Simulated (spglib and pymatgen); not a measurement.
## TbVO$_{4}$: one structure

```
TbVO4
1.0
   -3.58005     3.58005     3.15334
    3.58005    -3.58005     3.15334
    3.58005     3.58005    -3.15334
Tb V O
2 2 8
Direct
  0.50000   0.50000   0.00000
  0.25000   0.75000   0.50000
  0.75000   0.25000   0.50000
  0.00000   0.00000   0.00000
  0.00969   0.82567   0.18402
  0.57567   0.89165   0.31598
  0.64165   0.82567   0.81598
  0.57567   0.25969   0.68402
  0.74031   0.42433   0.31598
  0.17433   0.99031   0.81598
  0.10835   0.42433   0.68402
  0.17433   0.35835   0.18402
```

### Question
Determine the space group and list the independent atoms.

### Answer
Tetragonal, point group 4/mmm, Pearson symbol tI24; the primitive cell holds 12 atoms. Sites, in one of the equivalent choices of origin:

Space group I4₁/amd, origin choice 1 (No. 141); a = 7.160 Å, b = 7.160 Å, c = 6.307 Å, α = 90.00°, β = 90.00°, γ = 90.00°

```tsv
atom	site	symmetry	x	y	z
Tb	4b	-4m2	0.0000	0.0000	0.5000
V	4a	-4m2	0.0000	0.0000	0.0000
O	16h	.m.	0.1840	0.0000	0.1743
```

Structure: Materials Project mp-19121, relaxed with DFT. By spglib and pymatgen, symprec 0.01 Å.
